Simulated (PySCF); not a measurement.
Gas-phase reaction: SnI₄ ⇌ SnI₂ + I₂

Computed with PySCF (xtb for GFN2) and rigid-rotor harmonic-oscillator thermochemistry at 1 bar. † marks an energy on the PBE0/def2-TZVP geometry and frequencies; other levels use their own. CCSD(T) freezes the core. All species are closed-shell singlets. I, Sn: scalar-relativistic def2 core potential, no spin-orbit coupling. CCSD(T) isn't extrapolated to the basis-set limit. The harmonic model lacks anharmonicity and excited electronic states, which grow with temperature; levels with a mode under 35 cm⁻¹ are left out. Soft modes under 120 cm⁻¹ make the harmonic entropy rough for SnI₄, SnI₂.

```json
[
 {"level": "CCSD(T)/def2-SVP†", "ΔE electronic, kJ": "186", "ΔH°(298 K), kJ": "182", "ΔS°(298 K), J/K": "157", "ΔG°(1800 K), kJ": "-79"},
 {"level": "GFN2-xTB", "ΔE electronic, kJ": "28", "ΔH°(298 K), kJ": "24", "ΔS°(298 K), J/K": "148", "ΔG°(1800 K), kJ": "-221"},
 {"level": "PBE/def2-TZVP†", "ΔE electronic, kJ": "143", "ΔH°(298 K), kJ": "139", "ΔS°(298 K), J/K": "157", "ΔG°(1800 K), kJ": "-123"},
 {"level": "PBE0/def2-QZVP†", "ΔE electronic, kJ": "165", "ΔH°(298 K), kJ": "161", "ΔS°(298 K), J/K": "157", "ΔG°(1800 K), kJ": "-100"},
 {"level": "PBE0/def2-TZVP", "ΔE electronic, kJ": "166", "ΔH°(298 K), kJ": "162", "ΔS°(298 K), J/K": "157", "ΔG°(1800 K), kJ": "-99"},
 {"level": "r2SCAN/def2-TZVP†", "ΔE electronic, kJ": "176", "ΔH°(298 K), kJ": "172", "ΔS°(298 K), J/K": "157", "ΔG°(1800 K), kJ": "-90"}
]
```
ΔH° is lowest at GFN2-xTB and highest at CCSD(T)/def2-SVP†. No reference value is set beside these.
